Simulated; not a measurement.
Space group P6₂22 (No. 180); a = 3.1636 Å, b = 3.1636 Å, c = 7.4390 Å, α = 90.00°, β = 90.00°, γ = 120.00°

```
atom  site  symmetry       x       y       z
----  ----  --------  ------  ------  ------
Ga      3d       222  0.5000  0.0000  0.5000
N       3c       222  0.5000  0.0000  0.0000
```

Generate every atomic position in the conventional cell.

6 atoms, in fractional coordinates:

| atom | x | y | z |
|---|---|---|---|
| Ga | 0.0000 | 0.5000 | 0.1667 |
| Ga | 0.5000 | 0.0000 | 0.5000 |
| Ga | 0.5000 | 0.5000 | 0.8333 |
| N | 0.0000 | 0.5000 | 0.6667 |
| N | 0.5000 | 0.0000 | 0.0000 |
| N | 0.5000 | 0.5000 | 0.3333 |

Relaxed structure: PBE, not spin-polarised, no dispersion term. The cell is a decorated prototype, which may or may not be a known phase. Worked out with spglib and pymatgen to 0.01 Å.
